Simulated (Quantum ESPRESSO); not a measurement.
Worked example: self-consistent single point of BaF2 (Fm-3m, 3 atoms in the cell) in Quantum ESPRESSO.

Method: PBE, spin-orbit coupling, PseudoDojo fully relativistic norm-conserving (PBE) pseudopotentials (plane waves; Quantum ESPRESSO).

```xyz
3
Lattice="-3.1564 0.0000 3.1564 0.0000 3.1564 3.1564 -3.1564 3.1564 0.0000" Properties=species:S:1:pos:R:3 pbc="T T T"
Ba     0.0000     0.0000     0.0000
F     -1.5782     1.5782     1.5782
F     -4.7347     4.7347     4.7347
```

Reference input (self-consistent single point, DFT, PBE, plane waves, PseudoDojo standard norm-conserving (PBE) pseudopotentials): ecutwfc = 85 Ry; occupations = fixed; potentials = {Ba: Ba.upf, F: F.upf}; K_POINTS = automatic 5 5 5 0 0 0; nbnd = 16; conv_thr = 1e-11 Ry; mixing_beta = 0.5. This run's input differs from it in these lines:

```diff
@@ -15,3 +15,5 @@
  occupations = 'fixed'
- nbnd = 16
+ nbnd = 32
+ noncolin = .true.
+ lspinorb = .true.
 /
```

Its files differ too (potentials: PseudoDojo fully relativistic norm-conserving (PBE)).

Log, with long lists cut:

```
     Self-consistent Calculation

     iteration #  1     ecut=    85.00 Ry     beta= 0.50

     total energy              =    -155.01915066 Ry
     estimated scf accuracy    <       0.42867263 Ry

     iteration #  2     ecut=    85.00 Ry     beta= 0.50

     total energy              =    -155.14277884 Ry
     estimated scf accuracy    <       0.09079042 Ry

     iteration #  3     ecut=    85.00 Ry     beta= 0.50

     total energy              =    -155.15985466 Ry
     estimated scf accuracy    <       0.00592669 Ry

   [... 7 blocks of this kind left out ...]

     iteration # 11     ecut=    85.00 Ry     beta= 0.50

     total energy              =    -155.16147827 Ry
     estimated scf accuracy    <          3.3E-11 Ry

     iteration # 12     ecut=    85.00 Ry     beta= 0.50
     End of self-consistent calculation

     highest occupied, lowest unoccupied level (ev):     2.7070    9.3041

!    total energy              =    -155.16147827 Ry
     estimated scf accuracy    <          1.1E-13 Ry

     convergence has been achieved in  12 iterations

     Forces acting on atoms (cartesian axes, Ry/au):

     atom    1 type  1   force =     0.00000000    0.00000000    0.00000000
   [... zero for the other atoms too ...]

     Total force =     0.000000     Total SCF correction =     0.000000

          total   stress  (Ry/bohr**3)                   (kbar)     P=      -17.05
  -0.00011593  -0.00000000   0.00000000          -17.05       -0.00        0.00
  -0.00000000  -0.00011593   0.00000000           -0.00      -17.05        0.00
   0.00000000   0.00000000  -0.00011593            0.00        0.00      -17.05

   JOB DONE.
```

The run converged in 12 iterations. Against the reference run the pressure hardly changes (-1.74 to -1.71 GPa) and the gap on the mesh moves little (6.606 to 6.597 eV).

The starting cell comes from a database of computed structures (which also holds hypothetical and non-ambient phases and stackings), without a prior relaxation at this level. Its lattice was rescaled by a random factor within 2.5 % of one.

Cost on one core of a shared machine: roughly 90 s.
